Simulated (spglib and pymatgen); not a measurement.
Sr2CuSi2O7 structure problem

```
CELL_PARAMETERS angstrom
      8.20647     0.00000     0.00000
      0.00000     8.20647     0.00000
      0.00000     0.00000     5.11144
ATOMIC_POSITIONS crystal
  Sr 0.66653 0.16653 0.99115
  Sr 0.16653 0.33347 0.00885
  Sr 0.33347 0.83347 0.99115
  Sr 0.83347 0.66653 0.00885
  Si 0.86378 0.36378 0.53653
  Si 0.36378 0.13622 0.46347
  Si 0.13622 0.63622 0.53653
  Si 0.63622 0.86378 0.46347
  Cu 0.50000 0.50000 0.50000
  Cu 0.00000 0.00000 0.50000
  O  0.69326 0.41852 0.67960
  O  0.41852 0.30674 0.32040
  O  0.30674 0.58148 0.67960
  O  0.58148 0.69326 0.32040
  O  0.19326 0.08148 0.32040
  O  0.91852 0.19326 0.67960
  O  0.80674 0.91852 0.32040
  O  0.08148 0.80674 0.67960
  O  0.86500 0.36500 0.22050
  O  0.36500 0.13500 0.77950
  O  0.13500 0.63500 0.22050
  O  0.63500 0.86500 0.77950
  O  0.00000 0.50000 0.65254
  O  0.50000 0.00000 0.34746
```

**Question.** Convert this structure to an XYZ file.

**Answer.** 
```xyz
24
Lattice="8.2065 0.0000 0.0000 0.0000 8.2065 0.0000 0.0000 0.0000 5.1114" Properties=species:S:1:pos:R:3 pbc="T T T"
Sr     5.4699     1.3666     5.0662
Sr     1.3666     2.7366     0.0452
Sr     2.7366     6.8398     5.0662
Sr     6.8398     5.4699     0.0452
Si     7.0886     2.9853     2.7424
Si     2.9853     1.1179     2.3690
Si     1.1179     5.2211     2.7424
Si     5.2211     7.0886     2.3690
Cu     4.1032     4.1032     2.5557
Cu     0.0000     0.0000     2.5557
O      5.6892     3.4346     3.4737
O      3.4346     2.5173     1.6377
O      2.5173     4.7719     3.4737
O      4.7719     5.6892     1.6377
O      1.5860     0.6687     1.6377
O      7.5378     1.5860     3.4737
O      6.6205     7.5378     1.6377
O      0.6687     6.6205     3.4737
O      7.0986     2.9954     1.1271
O      2.9954     1.1079     3.9844
O      1.1079     5.2111     1.1271
O      5.2111     7.0986     3.9844
O      0.0000     4.1032     3.3354
O      4.1032     0.0000     1.7760
```

The structure is the DFT-relaxed one (GGA, GGA+U or r2SCAN) of Materials Project entry mp-15748. Analysis: spglib and pymatgen, 0.01 Å.
